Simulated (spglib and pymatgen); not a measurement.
HoSiPt2 in Pnma

Space group Pnma (No. 62); a = 7.2631 Å, b = 6.9192 Å, c = 5.4912 Å, α = β = γ = 90.00°

```csv
atom,site,symmetry,x,y,z
Ho,4c,.m.,0.0261,0.2500,0.1373
Si,4c,.m.,0.1211,0.7500,0.3638
Pt,8d,1,0.1815,0.0506,0.5909
```

In the conventional cell, repeated periodically, the Pt atom at (0.1815, 0.0506, 0.5909) of the first cell is removed; no atom relaxes.

Question: Give the symmetry of the changed crystal and its independent sites.

Answer: Triclinic, point group 1 (order 1, from 8), Pearson symbol aP15. (No energy is implied.) Sites in one of the equivalent settings:

Space group P1 (No. 1); a = 5.4912 Å, b = 6.9192 Å, c = 7.2631 Å, α = β = γ = 90.00°

```json
[
 {"atom": "Ho", "site": "1a", "symmetry": "1", "x": "0.1373", "y": "0.2500", "z": "0.0261"},
 {"atom": "Ho", "site": "1a", "symmetry": "1", "x": "0.8627", "y": "0.7500", "z": "0.9739"},
 {"atom": "Ho", "site": "1a", "symmetry": "1", "x": "0.6373", "y": "0.7500", "z": "0.4739"},
 {"atom": "Ho", "site": "1a", "symmetry": "1", "x": "0.3627", "y": "0.2500", "z": "0.5261"},
 {"atom": "Si", "site": "1a", "symmetry": "1", "x": "0.8638", "y": "0.2500", "z": "0.3789"},
 {"atom": "Si", "site": "1a", "symmetry": "1", "x": "0.1362", "y": "0.7500", "z": "0.6211"},
 {"atom": "Si", "site": "1a", "symmetry": "1", "x": "0.3638", "y": "0.7500", "z": "0.1211"},
 {"atom": "Si", "site": "1a", "symmetry": "1", "x": "0.6362", "y": "0.2500", "z": "0.8789"},
 {"atom": "Pt", "site": "1a", "symmetry": "1", "x": "0.5909", "y": "0.4494", "z": "0.1815"},
 {"atom": "Pt", "site": "1a", "symmetry": "1", "x": "0.4091", "y": "0.5506", "z": "0.8185"},
 {"atom": "Pt", "site": "1a", "symmetry": "1", "x": "0.0909", "y": "0.5506", "z": "0.3185"},
 {"atom": "Pt", "site": "1a", "symmetry": "1", "x": "0.9091", "y": "0.4494", "z": "0.6815"},
 {"atom": "Pt", "site": "1a", "symmetry": "1", "x": "0.9091", "y": "0.0506", "z": "0.6815"},
 {"atom": "Pt", "site": "1a", "symmetry": "1", "x": "0.0909", "y": "0.9494", "z": "0.3185"},
 {"atom": "Pt", "site": "1a", "symmetry": "1", "x": "0.5909", "y": "0.0506", "z": "0.1815"}
]
```

Structure: Materials Project mp-1190095, relaxed with DFT. Analysis: spglib and pymatgen, 0.01 Å.
